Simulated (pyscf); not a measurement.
This saddle point was located with ωB97X-D3(BJ)/def2-SVP in PySCF.

```
Ga
C 1 1.9668
H 2 1.1017 1 111.15
H 2 1.1019 3 107.88 1 122.53
H 2 1.1027 3 107.85 4 115.79
C 1 1.9669 2 128.89 3 173.54
H 6 1.1017 1 111.16 2 -173.51
H 6 1.1019 7 107.88 1 -122.53
H 6 1.1027 7 107.85 8 -115.79
N 1 1.9993 2 111.97 3 -38.98
H 10 1.0185 1 120.33 2 -5.62
H 10 1.0185 11 109.38 1 145.65
H 10 1.3406 11 117.96 12 138.50
C 13 1.4152 10 160.18 11 112.53
H 14 1.1024 13 99.22 10 124.22
H 14 1.1024 15 109.27 13 -103.18
H 14 1.1085 15 105.31 16 -112.67
```
Charge 0, spin multiplicity 1.

Surface: singlet, charge 0. Lowest wavenumbers (cm⁻¹): 1563i, 83, 92, 103, 140.

Task: Name the species on either side of this saddle.

Result: H₃C–Ga(CH₃)–CH₃ (SMILES [CH3][Ga]([CH3])[CH3]) + NH₃ (SMILES N) ⇌ CH₄ (SMILES C) + H₃C–Ga(CH₃)–NH₂ (SMILES [CH3][Ga]([CH3])[NH2]), a four-centre exchange read from left to right: C–Ga, H–N broken and C–H, Ga–N formed. At ωB97M-D3(BJ)/def2-TZVP it lies +17.2 kcal/mol from the left side and +33.7 kcal/mol from the right (each side as separated species at their lowest minima found). On the reactant side the descent ends in an adduct with a Ga–N contact (not fully relaxed), 20.6 kcal/mol under the separated species and 36.6 kcal/mol under the saddle at ωB97X-D3(BJ)/def2-TZVP. What is counted as formed (Ga–N) is already present as a longer contact in the reactant adduct; forming that adduct is a step of its own. This is the saddle that the search found; another between the same sides may lie lower. Elements up to Kr have no core potential and no relativistic terms here.
